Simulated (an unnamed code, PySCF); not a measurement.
Process, species as SMILES: CCC(=O)O + 3 C (CH4) -> C=O (CH2O) + 2 CC (C2H6) [ethane] + CO (CH4O)
Geometries: B3LYP-D3(BJ)/def2-TZVP minima from the unnamed code, one conformer each, not searched for the lowest.

Quantity: bond separation energy (0 K, with B3LYP-D3(BJ) harmonic zero-point energies from PySCF), in kcal/mol. Valence correlation only, unless marked. No spin-orbit coupling. No relativistic terms. Basis-set limits of correlation are two-point, X^-3; Hartree-Fock from the larger set. [CCSD(T)-MP2]/basis is that difference in the basis named.

```tsv
level	program	bond separation energy (kcal/mol)
r2SCAN-D3(BJ)/def2-TZVPD	unnamed code + dftd3	51.9
PBE0-D4/def2-TZVPD	unnamed code + dftd4	48.9
CAM-B3LYP/def2-TZVPD	unnamed code	47.6
B2PLYP/def2-TZVPD	unnamed code	47.3
SCS-MP2/aug-cc-pVDZ	unnamed code	44.4
CCSD(T)/cc-pwCVTZ	unnamed code	48.1
RI-MP2/CBS(cc-pVTZ,cc-pVQZ)+[CCSD(T)-MP2]/cc-pVTZ	unnamed code	47.4
```
